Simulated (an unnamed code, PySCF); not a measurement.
Bond stretch in AlF, singlet.

Methods: RKS-PBE = unnamed code with restricted PBE/cc-pVDZ; UKS-PBE = unrestricted PBE/cc-pVDZ in the unnamed code; RKS-PBE0 = PySCF with restricted PBE0/cc-pVDZ; UCCSD(T) = CCSD(T) on UHF/cc-pVDZ, 6 core orbitals frozen (PySCF).

Energies relative to the lowest point of each curve near equilibrium, in kcal/mol; the last columns give the difference from UCCSD(T):

| R / Å | RKS-PBE | UKS-PBE | RKS-PBE0 | UCCSD(T) | RKS-PBE − UCCSD(T) | UKS-PBE − UCCSD(T) | RKS-PBE0 − UCCSD(T) |
|---|---|---|---|---|---|---|---|
| 1.33 | 86.4 | 86.4 | 82.8 | 85.9 | 0.4 | 0.4 | -3.1 |
| 1.41 | 46.2 | 46.2 | 43.4 | 45.4 | 0.8 | 0.8 | -1.9 |
| 1.51 | 17.4 | 17.4 | 15.7 | 16.6 | 0.8 | 0.8 | -1.0 |
| 1.58 | 6.7 | 6.7 | 5.7 | 6.2 | 0.6 | 0.6 | -0.5 |
| 1.62 | 3.1 | 3.1 | 2.5 | 2.8 | 0.4 | 0.4 | -0.3 |
| 1.66 | 1.0 | 1.0 | 0.6 | 0.8 | 0.2 | 0.2 | -0.1 |
| 1.70 | 0.0 | 0.0 | 0.0 | 0.0 | 0.0 | 0.0 | 0.0 |
| 1.75 | 0.1 | 0.1 | 0.5 | 0.4 | -0.3 | -0.3 | 0.1 |
| 1.82 | 2.2 | 2.2 | 3.2 | 2.9 | -0.7 | -0.7 | 0.2 |
| 1.93 | 8.5 | 8.5 | 10.3 | 10.1 | -1.6 | -1.6 | 0.2 |
| 2.06 | 18.6 | 18.6 | 21.4 | 21.3 | -2.7 | -2.7 | 0.1 |
| 2.25 | 35.1 | 35.1 | 39.2 | 39.6 | -4.5 | -4.5 | -0.4 |
| 2.50 | 55.9 | 55.9 | 61.6 | 62.8 | -7.0 | -7.0 | -1.2 |
| 2.71 | 71.1 | 71.1 | 78.2 | 80.0 | -8.9 | -8.9 | -1.8 |
| 3.00 | 88.4 | 88.4 | 97.3 | 102.1 | -13.7 | -13.7 | -4.8 |
| 3.31 | 102.7 | 102.7 | 113.4 | 119.5 | -16.8 | -16.8 | -6.1 |
| 3.64 | 114.1 | 113.7 | 126.6 | 132.2 | -18.1 | -18.5 | -5.6 |
| 4.09 | 125.1 | 123.5 | 139.6 | 139.7 | -14.5 | -16.2 | 0.0 |
| 4.49 | 131.8 | 128.8 | 147.7 | 141.6 | -9.7 | -12.8 | 6.1 |
| 4.95 | 137.0 | 132.1 | 154.2 | 142.3 | -5.2 | -10.1 | 11.9 |
| 5.87 | 142.5 | 135.4 | 161.9 | 142.6 | -0.1 | -7.3 | 19.3 |
| 6.63 | 144.6 | 136.4 | 165.3 | 142.7 | 1.9 | -6.3 | 22.6 |

RKS-PBE is furthest from UCCSD(T) at 3.64 (-18.1 kcal/mol, below); its mean absolute difference over the points is 5.0 kcal/mol.

UKS-PBE is furthest from UCCSD(T) at 3.64 (-18.5 kcal/mol, below); its mean absolute difference over the points is 5.9 kcal/mol.

RKS-PBE0 is furthest from UCCSD(T) at 6.63 (22.6 kcal/mol, above); its mean absolute difference over the points is 4.0 kcal/mol.

The restricted form behind RKS-PBE, RKS-PBE0 keeps the bonding electrons paired and can't separate into open-shell fragments. The unrestricted determinant behind UKS-PBE is spin-contaminated at 3.64 to 6.63 Å (<S²> up to 0.7, against 0.00 for a pure singlet). At the longest distance RKS-PBE0 leaves fractional charges on the fragments, a sign of delocalisation error or of the restricted form. The unrestricted determinant behind UCCSD(T) is spin-contaminated at 3.00 to 6.63 Å (<S²> up to 1.0, against 0.00 for a pure singlet).
